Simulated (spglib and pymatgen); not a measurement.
# Pr3Ni in Pnma

Space group Pnma (No. 62); a = 7.041 Å, b = 10.072 Å, c = 6.615 Å, α = β = γ = 90.00°

| atom | site | symmetry | x | y | z |
|---|---|---|---|---|---|
| Pr | 8d | 1 | 0.1712 | 0.0671 | 0.1765 |
| Pr | 4c | .m. | 0.0351 | 0.2500 | 0.6442 |
| Ni | 4c | .m. | 0.3852 | 0.2500 | 0.4333 |

In the conventional cell, repeated periodically, the Pr atom at (0.0351, 0.2500, 0.6442) of the first cell is replaced by Sc; no atom relaxes.

### Question
Which space group has the crystal after this change?

### Answer
Monoclinic, point group m (order 2, from 8), Pearson symbol mP16. Sites in one of the equivalent settings:

Space group Pm (No. 6); a = 6.615 Å, b = 10.072 Å, c = 7.041 Å, α = 90.00°, β = 90.00°, γ = 90.00°

```json
[
 {"atom": "Pr", "site": "2c", "symmetry": "1", "x": "0.3235", "y": "0.3171", "z": "0.6712"},
 {"atom": "Pr", "site": "2c", "symmetry": "1", "x": "0.6765", "y": "0.1829", "z": "0.3288"},
 {"atom": "Pr", "site": "2c", "symmetry": "1", "x": "0.8235", "y": "0.1829", "z": "0.8288"},
 {"atom": "Pr", "site": "2c", "symmetry": "1", "x": "0.1765", "y": "0.3171", "z": "0.1712"},
 {"atom": "Pr", "site": "1b", "symmetry": "m", "x": "0.8558", "y": "0.5000", "z": "0.5351"},
 {"atom": "Pr", "site": "1a", "symmetry": "m", "x": "0.1442", "y": "0.0000", "z": "0.4649"},
 {"atom": "Pr", "site": "1a", "symmetry": "m", "x": "0.3558", "y": "0.0000", "z": "0.9649"},
 {"atom": "Sc", "site": "1b", "symmetry": "m", "x": "0.6442", "y": "0.5000", "z": "0.0351"},
 {"atom": "Ni", "site": "1b", "symmetry": "m", "x": "0.0667", "y": "0.5000", "z": "0.8852"},
 {"atom": "Ni", "site": "1a", "symmetry": "m", "x": "0.9333", "y": "0.0000", "z": "0.1148"},
 {"atom": "Ni", "site": "1a", "symmetry": "m", "x": "0.5667", "y": "0.0000", "z": "0.6148"},
 {"atom": "Ni", "site": "1b", "symmetry": "m", "x": "0.4333", "y": "0.5000", "z": "0.3852"}
]
```

Coordinates from mp-1106122 of the Materials Project (computed, not measured). Worked out with spglib and pymatgen to 0.01 Å.
